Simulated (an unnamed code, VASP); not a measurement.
## LiF (Griceite): VASP beside the unnamed code

Wanted: the spread between two codes on one cell, functional and k mesh. The cell is a member of a volume series, scaled by 1.04 from a relaxed one, so a pressure remains.

Main program and level: unnamed code; plane waves, with VASP 6.6.1 beside it; single point at PBEsol.

## Step 1: Set-up

The structure is cubic, space group Fm-3m (No. 225). Conventional cell: a = 4.048 Å, b = 4.048 Å, c = 4.048 Å, α = 90.00°, β = 90.00°, γ = 90.00°. Li has 6 F at 2.02 Å nearest. F has 6 Li at 2.02 Å nearest. Farther neighbours and most contacts between anions are not listed.

## Step 2: VASP: single point, PBEsol, volume scaled by 1.04

With cell and atoms fixed, the geometry can't cause a difference; cores, projectors, grids and the points listed under the comparison can.

Lines of VASP's logs that name or quote its potential files are left out.

The input asks for a relaxation, which ended at its first step since no free force or stress exceeded the threshold; so it serves as a single point.

Input file INCAR:

```
SYSTEM = LiF
PREC = Accurate
ENCUT = 650
EDIFF = 1E-08
NELM = 100
ISMEAR = 0
SIGMA = 0.05
LREAL = .FALSE.
ALGO = Normal
GGA = PS
NBANDS = 11
LORBIT = 11
LWAVE = .FALSE.
LCHARG = .FALSE.
KPAR = 16
IBRION = 2
NSW = 30
ISIF = 4
EDIFFG = -0.002
```

Input file POSCAR:

```
LiF
1.0
    0.0000000000      2.0239619018      2.0239619018
    2.0239619018      0.0000000000      2.0239619018
    2.0239619018      2.0239619018      0.0000000000
Li F
1 1
Direct
    0.0000000000      0.0000000000      0.0000000000
    0.5000000000      0.5000000000      0.5000000000
```

Input file KPOINTS:

```
Automatic mesh
0
Gamma
14 14 14
0 0 0
```

PAW data sets: Li_sv and F (PBE family, release 64).

Started as:

```sh
mpirun -np 16 vasp_std
```

Numbers of over 12 decimals in the logs are rounded to 6 here.

Output:

```text
[banner, memory and clock lines left out]
running   16 mpi-ranks, on    1 nodes
 distrk:  each k-point on    1 cores,   16 groups
 distr:  one band on    1 cores,    1 groups

 POSCAR found type information on POSCAR LiF
 POSCAR found :  2 types and       2 ions
|                                                                             |
|           W    W    AA    RRRRR   N    N  II  N    N   GGGG   !!!           |
|           W    W   A  A   R    R  NN   N  II  NN   N  G    G  !!!           |
|           W    W  A    A  R    R  N N  N  II  N N  N  G       !!!           |
|           W WW W  AAAAAA  RRRRR   N  N N  II  N  N N  G  GGG   !            |
|           WW  WW  A    A  R   R   N   NN  II  N   NN  G    G                |
|           W    W  A    A  R    R  N    N  II  N    N   GGGG   !!!           |
|                                                                             |
|     For optimal performance we recommend to set                             |
|       NCORE = 2 up to number-of-cores-per-socket                            |
|     NCORE specifies how many cores store one orbital (NPAR=cpu/NCORE).      |
|     This setting can greatly improve the performance of VASP for DFT.       |
|     The default, NCORE=1 might be grossly inefficient on modern             |
|     multi-core architectures or massively parallel machines. Do your        |
|     Unfortunately you need to use the default for GW and RPA                |
|     calculations (for HF NCORE is supported but not extensively tested      |
|     yet).                                                                   |
|                                                                             |

|                                                                             |
|               ----> ADVICE to this user running VASP <----                  |
|                                                                             |
|     You enforced a specific xc type in the INCAR file but a different       |
|     [... a line on the potential file left out ...]
|     I HOPE YOU KNOW WHAT YOU ARE DOING!                                     |
|                                                                             |

 LDA part: xc-table for (Slater+PW92), standard interpolation
 POSCAR, INCAR and KPOINTS ok, starting setup
 FFT: planning ... GRIDC
 FFT: planning ... GRID_SOFT
 FFT: planning ... GRID
 WAVECAR not read
 entering main loop
       N       E                     dE             d eps       ncg     rms          rms(c)
DAV:   1     0.373453552504E+02    0.37345E+02   -0.60576E+03  2312   0.107E+03
DAV:   2    -0.886642677666E+01   -0.46212E+02   -0.44902E+02  2628   0.213E+02
DAV:   3    -0.102615922528E+02   -0.13952E+01   -0.13902E+01  2921   0.332E+01
DAV:   4    -0.102788371728E+02   -0.17245E-01   -0.17243E-01  2772   0.407E+00
DAV:   5    -0.102790543864E+02   -0.21721E-03   -0.21721E-03  3045   0.323E-01    0.406E+00
DAV:   6    -0.985453109658E+01    0.42452E+00   -0.20950E+00  2618   0.952E+00    0.143E+00
DAV:   7    -0.985233734414E+01    0.21938E-02   -0.16532E-02  3219   0.125E+00    0.851E-01
DAV:   8    -0.985450535421E+01   -0.21680E-02   -0.12724E-02  3122   0.137E+00    0.108E-01
DAV:   9    -0.985453149285E+01   -0.26139E-04   -0.10671E-03  2720   0.315E-01    0.442E-02
DAV:  10    -0.985458429589E+01   -0.52803E-04   -0.11314E-04  2560   0.875E-02    0.910E-03
DAV:  11    -0.985458509769E+01   -0.80180E-06   -0.39279E-06  3187   0.217E-02    0.181E-03
DAV:  12    -0.985458509545E+01    0.22454E-08   -0.64162E-07  2635   0.780E-03    0.121E-03
DAV:  13    -0.985458512180E+01   -0.26351E-07   -0.98442E-08  2757   0.273E-03    0.155E-04
DAV:  14    -0.985458512421E+01   -0.24131E-08   -0.17591E-09  1721   0.475E-04
   1 F= -.98545851E+01 E0= -.98545851E+01  d E =-.985459E+01
 curvature:   0.00 expect dE= 0.000E+00 dE for cont linesearch  0.000E+00
 trial: gam= 0.00000 g(F)=  0.705E-62 g(S)=  0.848E-34 ort = 0.000E+00 (trialstep = 0.100E+01)
 search vector abs. value=  0.100E-09
 reached required accuracy - stopping structural energy minimisation
```

Parts of OUTCAR (step 2):

```text
ion  position               nearest neighbor table
   1  0.000  0.000  0.000-   2 2.02   2 2.02   2 2.02   2 2.02   2 2.02   2 2.02
   2  0.500  0.500  0.500-   1 2.02   1 2.02   1 2.02   1 2.02   1 2.02   1 2.02

  LATTYP: Found a face centered cubic cell.
 ALAT       =     4.0479238036

 Subroutine GETGRP returns: Found 48 space group operations
 (whereof 48 operations were pure point group operations)

The static configuration has the point symmetry O_h .

 Found    104 irreducible k-points:

   k-points           NKPTS =    104   k-points in BZ     NKDIM =    104   number of bands    NBANDS=     11

   dimension x,y,z NGX =    24 NGY =   24 NGZ =   24
   dimension x,y,z NGXF=    48 NGYF=   48 NGZF=   48

   ENCUT  =  650.0 eV  47.77 Ry    6.91 a.u.   5.95  5.95  5.95*2*pi/ulx,y,z

   NELECT =      10.0000    total number of electrons

 k-points in reciprocal lattice and weights: Automatic mesh
   0.00000000  0.00000000  0.00000000       0.000
   0.07142857  0.00000000  0.00000000       0.003
   0.14285714  0.00000000  0.00000000       0.003
   0.21428571  0.00000000  0.00000000       0.003
   0.28571429  0.00000000  0.00000000       0.003
   0.35714286  0.00000000  0.00000000       0.003
   0.42857143  0.00000000  0.00000000       0.003
   0.50000000  0.00000000  0.00000000       0.001
   0.07142857  0.07142857  0.00000000       0.002
[...]
-0.28571429  0.42857143  0.21428571       0.009
  -0.28571429  0.50000000  0.21428571       0.004

 average (electrostatic) potential at core
       1 -60.6927       2 -76.7542

 E-fermi :  -0.7698

 k-point     1 :       0.0000    0.0000    0.0000
  band No.  band energies     occupation
      1     -41.4341      2.00000
      2     -21.0246      2.00000
      3      -1.2018      2.00000
      4      -1.2018      2.00000
      5      -1.2018      2.00000
      6       7.5853      0.00000
      7      22.4429      0.00000
      8      22.4429      0.00000
      9      22.4431      0.00000
     10      22.7683      0.00000
    ...

 k-point     2 :       0.0714    0.0000    0.0000
  band No.  band energies     occupation
      1     -41.4311      2.00000
      2     -21.0048      2.00000
      3      -1.3543      2.00000
      4      -1.2138      2.00000
      5      -1.2138      2.00000
      6       7.7408      0.00000
      7      20.5753      0.00000
      8      21.6138      0.00000
      9      21.6138      0.00000
     10      23.4796      0.00000
    ...

 k-point     3 :       0.1429    0.0000    0.0000
  band No.  band energies     occupation
      1     -41.4228      2.00000
      2     -20.9484      2.00000
      3      -1.7579      2.00000
      4      -1.2467      2.00000
      5      -1.2467      2.00000
      6       8.1423      0.00000
      7      18.5780      0.00000
      8      20.5543      0.00000
      9      20.5543      0.00000
     10      24.1842      0.00000
    ...

  Total       -0.2828541     -0.2828541     -0.2828541      0.0000000      0.0000000     -0.0000000
  in kB      -27.3297725    -27.3297725    -27.3297725      0.0000000      0.0000000     -0.0000000
  external PRESSURE =     -27.3297725 kB  Pullay stress =       0.0000000 kB

  energy-cutoff  :      650.00
  volume of cell :       16.58
      direct lattice vectors                 reciprocal lattice vectors
     0.000000000  2.023961902  2.023961902    -0.247040223  0.247040223  0.247040223
     2.023961902  0.000000000  2.023961902     0.247040223 -0.247040223  0.247040223
     2.023961902  2.023961902  0.000000000     0.247040223  0.247040223 -0.247040223

 POSITION                                       TOTAL-FORCE (eV/Angst)
 -----------------------------------------------------------------------------------
      0.00000      0.00000      0.00000         0.000000      0.000000     -0.000000
      2.02396      2.02396      2.02396        -0.000000     -0.000000      0.000000
 -----------------------------------------------------------------------------------
    total drift:                               -0.000000     -0.000000      0.000000

  FREE ENERGIE OF THE ION-ELECTRON SYSTEM (eV)
  ---------------------------------------------------
  free  energy   TOTEN  =        -9.8545851242 eV

  energy  without entropy=       -9.8545851242  energy(sigma->0) =       -9.85458512

 reached required accuracy - stopping structural energy minimisation

 total charge
# of ion       s       p       d       tot
------------------------------------------
    1        2.016   0.052   0.000   2.068
    2        1.721   4.395   0.000   6.116
--------------------------------------------------
tot          3.737   4.447   0.000   8.184

[... 3 further parts left out ...]
```

CONTCAR:

```
LiF
   1.00000000000000
     0.0000000000000000    2.0239619017999999    2.0239619017999999
     2.0239619017999999    0.0000000000000000    2.0239619017999999
     2.0239619017999999    2.0239619017999999    0.0000000000000000
  Li              F
     1     1
Direct
     0.0000000000000000    0.0000000000000000    0.0000000000000000
     0.5000000000000000    0.5000000000000000    0.5000000000000000
```

## Step 3: unnamed code: single point, PBEsol, volume scaled by 1.04

The unnamed code runs on its default PAW (the set named soft_2) files.

The same cell, functional, mesh and smearing now go to the unnamed code, which takes its cutoff from its data sets.

Input file input.yaml:

```yaml
crystal:
  lattice:
    - [0.0, 2.0239619, 2.0239619]
    - [2.0239619, 0.0, 2.0239619]
    - [2.0239619, 2.0239619, 0.0]
  atoms:
    - { symbol: Li, position: [0.0, 0.0, 0.0] }
    - { symbol: F, position: [0.5, 0.5, 0.5] }
hamiltonian:
  xc: pbesol
  pseudopotentials: { kind: paw }
kpoints:
  mp_grid: { grid: [14, 14, 14] }
scf:
  occupations: { method: gaussian, width: 0.05 }
  n_extra_bands: 4
output:
  forces: true
  stress: true
  eigenvalues: true
```

Started as:

```sh
dft run input.yaml --threads 2 --pin off --max-ram 4608MiB --backend cpu --events-out ev --progress --plain --runs-dir out
```

Output:

```text
scf.n_extra_bands = 4 over 5 filled bands (N_el = 10.0): the run solves 9 bands
Engine: dft, aarch64-unknown-linux-gnu
Pseudopotentials: kind: paw
Pseudopotential: Li, paw, valence charge 3, recommended cutoff 420 eV (normal), Li.paw
Pseudopotential: F, paw, valence charge 7, recommended cutoff 420 eV (normal), F.paw
Functional definition: PBEsol
  exchange = pbesol_x
  correlation = pbesol_c
Crystal: 2 atoms, lattice volume = 16.582 Å³
Basis set: ecut = 420 eV, 331 PW (Γ), exchange–correlation on 40×40×40 points (8 copies of the dense FFT grid, shifted against one another)
Bands: 9, of which v1, the nominal top of the filled ones, is band 5 counted from 1 (4 counted from 0)
Symmetry: 48 space group operations
Space group: Fm-3m (ITA 225), of the structure as read, at distance tolerance 2.6e-5 Å
k-points: 104 of 2744
Non-local potential: Li, projectors of the file, l = 0: 3, l = 1: 2, l = 2: 1
Non-local potential: F, projectors of the file, l = 0: 2, l = 1: 2, l = 2: 1
PAW form: soft (Blöchl's): semilocal exchange-correlation on the pseudo side does not see the compensation charge
PAW frozen core: F, regenerated for the run's functional, and the local potential with it (the file was generated under x = pbe(κ = 0.804, μ = 0.219515), c = pbe(β = 0.066725))
PAW one-centre angular grid: Li, 110 points (default); XC on 64 Gauss nodes
PAW one-centre angular grid: F, 110 points (default); XC on 64 Gauss nodes
Initial density: superposition of atomic densities (neutral atoms: chi_scale 0, normalization atom), corrected by the library's trained network
Initial wavefunctions: pseudopotential atomic-orbital guess
Functional: x = pbesol(κ = 0.804, μ = 0.123457), c = pbesol(β = 0.046)
SCF iter   1: F=—  HF=-1006.561149 eV  |F-HF|=—  |Δ(HF+E_count)|=         —  Δρ=1.39e-2  dr2=1.93e-2  ethr=1.77e-3  ⟨swp⟩=5.3  Hψ=5708  notcnv=0
preconditioner: auto → none  [insulator: Δε(μ)=8.641 eV  Ē_g=22.215 eV  σ=0.050 eV  W_gap=1.00  n_scr=0 (ndim 8)  ℏωp=25.8 eV  f_vac=0.000  D(μ)=0.00/eV (n_scr^D=0)  ε∞_Penn≈2.3]
SCF iter   2: F=—  HF=-1006.554100 eV  |F-HF|=—  |Δ(HF+E_count)|=   7.05e-3  Δρ=4.70e-3  dr2=1.69e-3  ethr=1.93e-4  ⟨swp⟩=2.8  Hψ=2564  notcnv=0
SCF iter   3: F=—  HF=-1006.553469 eV  |F-HF|=—  |Δ(HF+E_count)|=   6.30e-4  Δρ=7.55e-4  dr2=5.41e-5  ethr=1.69e-5  ⟨swp⟩=2.5  Hψ=1555  notcnv=0
SCF iter   4: F=—  HF=-1006.553451 eV  |F-HF|=—  |Δ(HF+E_count)|=   1.86e-5  Δρ=2.22e-4  dr2=3.13e-6  ethr=5.41e-7  ⟨swp⟩=2.0  Hψ=1442  notcnv=0
SCF iter   5: F=—  HF=-1006.553450 eV  |F-HF|=—  |Δ(HF+E_count)|=   6.80e-7  Δρ=3.58e-5  dr2=1.68e-7  ethr=3.13e-8  ⟨swp⟩=2.3  Hψ=1332  notcnv=0
SCF iter   6: F=-1006.553450 eV  HF=-1006.553450 eV  |F-HF|=2.13e-9  |Δ(HF+E_count)|=   2.40e-8  Δρ=5.24e-6  dr2=3.68e-9  ethr=1.00e-9  ⟨swp⟩=3.5  Hψ=3085  notcnv=0
SCF 1 converged in 6 iterations: F = -1006.553450 eV  dr2 = 3.68e-9
  greatest PAW one-centre occupation: 1.000 electrons in one spin orbital (limit 2), on the Li atom at site 0 (counted from 0), in its partial waves of l = 0
SCF converged after 6 iterations
Free energy (F): -1006.553450 eV
Harris-Foulkes:  -1006.553450 eV  (|F-HF|=2.13e-9)
Internal energy: -1006.553450 eV  (E = F + TS)
E sigma→0 (E₀):  -1006.553450 eV
Fermi energy:    5.180557 eV
--- Per-component energies (eV) ---
  E_band       = -118.225014
  E_kinetic    = 229.584342
  E_local      = -643.448210  (includes V_loc(G=0)·N_el)
  E_nonlocal   = 40.776465
  E_hartree    = 224.535410
  E_xc         = -90.226654
  E_vxc        = -116.484762  (∫ρ·V_xc dr)
  E_paw        = -213.431916  (= ΣΔE_a)
  E_vpaw       = -77.727557  (= ΣTr[D̂ρ^β])
  E_aug_tail   = 0.002176  (compensation charges beyond the density's cutoff)
  E_ewald      = -554.387505
  E_core_change = 0.042443  (= ΣΔE_core)
  E_smearing   = -0.000000  (= −TS)
  E_closure    = 0.000000  (closes the sum)
  Σ components = -1006.553450   (vs F -1006.553450, Δ=0.00e0)
--- Forces (eV/Å), atoms counted from 1 ---
  atom   1  Li    -0.00000000     0.00000000    -0.00000000
  atom   2  F      0.00000000    -0.00000000    -0.00000000
  max |Σ_I F_I| component: 2.28e-29 eV/Å
--- Stress (GPa, compression-positive) ---
       -2.031036       0.000000       0.000000
        0.000000      -2.031036      -0.000000
        0.000000       0.000000      -2.031036
  P = ⅓ Tr σ = -2.0310 GPa (-20.310 kbar)
--- Band table (eV; the first three rows and the last of 104) ---
  k-point 0: bands = ["-39.4587", "-19.0327", "0.7856", "0.7856", "0.7856", "9.5738", "24.4661", "24.4661", "24.4661"]
  k-point 1: bands = ["-39.4558", "-19.0130", "0.6337", "0.7738", "0.7738", "9.7299", "22.5740", "23.6236", "23.6236"]
  k-point 2: bands = ["-39.4475", "-18.9570", "0.2316", "0.7415", "0.7415", "10.1321", "20.5746", "22.5636", "22.5636"]
  k-point 103: bands = ["-39.3830", "-18.3696", "-1.4982", "-1.0558", "-0.0147", "15.4361", "15.6608", "17.9565", "19.7643"]
```

It took 1.1 s on 2 threads of Arm Neoverse N1, shared host; peak memory 0.25 GiB.

In the SCF lines HF is the Harris–Foulkes energy and dr2 the Hartree energy of the density residual, in eV; the loop may stop once dr2 is under the threshold and the program's other checks hold. Hψ counts applications of the Hamiltonian.

The run ends at a pressure of -2.03 GPa.

## Step 4: Comparison

Known differences besides the potentials themselves: the cutoff is 420 eV in the unnamed code and 650 eV in VASP; the unnamed code makes its cores anew for this functional, VASP keeps those of its PBE data sets; VASP leaves aspherical gradient terms in its spheres out (LASPH is not set), the unnamed code keeps them. Total energies have different zeros and are not compared.

Compared:

```
                                        quantity  unnamed  VASP  difference
                                  pressure (GPa)   -2.03  -2.73       +0.70
pressure without the unnamed code's Pulay correction (GPa)   -2.81  -2.73       -0.08
                          gap on the k mesh (eV)   8.787  8.787      +0.001
```

A gap on the mesh is an upper bound, since the band edges may lie between its points. The unnamed code's pressure holds a Pulay correction of 0.78 GPa; VASP's holds none.

## Step 5: What the set-up changes

Further runs change the set-up of one program: the unnamed code's method, potentials or start, or VASP's data sets, cutoff or form of LDA. The table gives the unnamed code less VASP for each quantity, since a change that brings one quantity closer may part another.

```
                              run  pressure (GPa)  gap on the k mesh (eV)
                         as above            0.70                  5.0e-4
The unnamed code's all-electron LAPW method            0.57                  -0.019
```

The further unnamed-code run took 6.9 s on 2 threads of Arm Neoverse N1, shared host.

## Step 6: unnamed code: single point, PBEsol, volume scaled by 0.98

With cell and atoms fixed, the geometry can't cause a difference; cores, projectors, grids and the points listed under the comparison can. The cell compared in this pair holds 15.63 Å³, against 16.58 Å³ for the pair before.

The cell is a member of a volume series, scaled by 0.98 from a relaxed one, so a pressure remains.

input.yaml, the sections that differ from step 3:

```yaml
crystal:
  lattice:
    - [0.0, 1.9842661, 1.9842661]
    - [1.9842661, 0.0, 1.9842661]
    - [1.9842661, 1.9842661, 0.0]
  atoms:
    - { symbol: Li, position: [0.0, 0.0, 0.0] }
    - { symbol: F, position: [0.5, 0.5, 0.5] }
# hamiltonian, kpoints, scf, output: as in step 3
```

Output:

```text
[...]
Crystal: 2 atoms, lattice volume = 15.625 Å³
Basis set: ecut = 420 eV, 307 PW (Γ), exchange–correlation on 40×40×40 points (8 copies of the dense FFT grid, shifted against one another)
Bands: 9, of which v1, the nominal top of the filled ones, is band 5 counted from 1 (4 counted from 0)
Symmetry: 48 space group operations
[...]
k-points: 104 of 2744
[...]
Free energy (F): -1006.553501 eV
[...]
Internal energy: -1006.553501 eV  (E = F + TS)
E sigma→0 (E₀):  -1006.553501 eV
Fermi energy:    5.931568 eV
[...]
--- Stress (GPa, compression-positive) ---
        2.259366      -0.000000      -0.000000
        0.000000       2.259366      -0.000000
       -0.000000      -0.000000       2.259366
  P = ⅓ Tr σ = 2.2594 GPa (22.594 kbar)
--- Band table (eV; the first three rows and the last of 104) ---
[...]
[key lines of the parts left out:]
SCF converged after 6 iterations
```

Elapsed: 1.1 s, on 2 threads; peak memory 0.25 GiB.

The run ends at a pressure of 2.26 GPa.

(Continued in part 2 of 2.)

[Lines on the potential files, build, host, timing and source positions are cut from VASP's logs without a mark.]

[Logs are printed without paths, hosts, clocks, repeated set-up lines and the standing remarks that a program may print on its own settings, such as how far it seeks lower states.]

[Hosts, paths, dates, database ids (printed as entryN), source tags and the programs' standing remarks are cut or masked in the printed files.]
